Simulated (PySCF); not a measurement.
Gas-phase reaction: 3 WOCl4 + 2 O3 = 3 WO3 + 6 Cl2

Computed with PySCF (xtb for GFN2) and rigid-rotor harmonic-oscillator thermochemistry at 1 bar. † marks an energy on the PBE0/def2-TZVP geometry and frequencies; other levels use their own. MP2 freezes the core. All species are closed-shell singlets. B3LYP is the form with VWN-RPA correlation. W: scalar-relativistic def2 core potential, no spin-orbit coupling. MP2 isn't extrapolated to the basis-set limit. Strong static correlation: O3.

```tsv
level	ΔH°(298 K), kJ
B3LYP/def2-TZVP†	…
BLYP/def2-TZVP†	…
GFN2-xTB	…
MP2/def2-TZVPP†	634
PBE/def2-SVP	762
PBE/def2-TZVP†	616
PBE0/def2-QZVP†	587
PBE0/def2-SVP†	751
PBE0/def2-TZVP	…
r2SCAN/def2-TZVP†	710
ωB97X-V/def2-TZVP†	607
```

**Question.** What belongs in the gaps?

**Answer.** 
- B3LYP/def2-TZVP†, ΔH°(298 K), kJ: 495
- BLYP/def2-TZVP†, ΔH°(298 K), kJ: 473
- GFN2-xTB, ΔH°(298 K), kJ: 1129
- PBE0/def2-TZVP, ΔH°(298 K), kJ: 610
